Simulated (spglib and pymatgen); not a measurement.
## CsBr$_{3}$: one structure

```
CELL_PARAMETERS angstrom
     10.05640     0.00000     0.00000
      0.00000     6.63864     0.00000
      0.00000     0.00000     9.68423
ATOMIC_POSITIONS crystal
  Cs 0.18474 0.25000 0.45842
  Cs 0.81526 0.75000 0.54158
  Cs 0.31526 0.75000 0.95842
  Cs 0.68474 0.25000 0.04158
  Br 0.82375 0.25000 0.38333
  Br 0.17625 0.75000 0.61667
  Br 0.67625 0.75000 0.88333
  Br 0.32375 0.25000 0.11667
  Br 0.62487 0.25000 0.56311
  Br 0.37513 0.75000 0.43689
  Br 0.87513 0.75000 0.06311
  Br 0.12487 0.25000 0.93689
  Br 0.44200 0.25000 0.73859
  Br 0.55800 0.75000 0.26141
  Br 0.05800 0.75000 0.23859
  Br 0.94200 0.25000 0.76141
```

### Question
Give the reciprocal lattice vectors (with 2π) and the volume of the Brillouin zone.

### Answer
rows in 1/Å:
```
0.6248  0.0000  0.0000
0.0000  0.9465  0.0000
0.0000  0.0000  0.6488
```

Zone volume 0.3837 Å⁻³.

### Question
How many irreducible k-points remain of a Γ-centred 4×4×4 mesh, with time reversal?

### Answer
27 of 64.

Coordinates from mp-27641 of the Materials Project (computed, not measured). By spglib and pymatgen, symprec 0.01 Å.
